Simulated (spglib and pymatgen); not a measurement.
**Sc2Fe3Ru: a form to analyse**

An unreduced description of a crystal follows.

```yaml
crystal:
  lattice:
    - [-0.75704, -9.31557, 2.59899]
    - [4.21171, 7.20816, 0.22668]
    - [-3.88896, 2.20659, 2.08980]
  atoms:
    - { symbol: Fe, position: [0.77982, 0.54488, 0.80834] }
    - { symbol: Fe, position: [0.43557, 0.70063, 0.63622] }
    - { symbol: Fe, position: [0.95194, 0.21701, 0.15259] }
    - { symbol: Fe, position: [0.26344, 0.02851, 0.80834] }
    - { symbol: Fe, position: [0.77982, 0.54488, 0.32472] }
    - { symbol: Fe, position: [0.43557, 0.70063, 0.15259] }
    - { symbol: Ru, position: [0.60769, 0.62276, 0.98047] }
    - { symbol: Ru, position: [0.60769, 0.12276, 0.98047] }
    - { symbol: Sc, position: [0.27436, 0.22616, 0.31380] }
    - { symbol: Sc, position: [0.94102, 0.01936, 0.64713] }
    - { symbol: Sc, position: [0.94102, 0.39282, 0.64713] }
    - { symbol: Sc, position: [0.27436, 0.85270, 0.31380] }
```

### Question
Reduce this cell to its standard setting and name the space group.

### Answer
Hexagonal, point group 6/mmm, Pearson symbol hP12; the primitive cell holds 12 atoms. Sites, in one of the equivalent choices of origin:

Space group P6₃/mmc (No. 194); a = 4.936 Å, b = 4.936 Å, c = 8.351 Å, α = 90.00°, β = 90.00°, γ = 120.00°

```json
[
 {"atom": "Sc", "site": "4f", "symmetry": "3m.", "x": "0.3333", "y": "0.6667", "z": "0.0633"},
 {"atom": "Fe", "site": "6h", "symmetry": "mm2", "x": "0.3443", "y": "0.1721", "z": "0.2500"},
 {"atom": "Ru", "site": "2a", "symmetry": "-3m.", "x": "0.0000", "y": "0.0000", "z": "0.0000"}
]
```

Structure: Materials Project mp-1219434, relaxed with DFT. (spglib and pymatgen; tolerance 0.01 Å.)
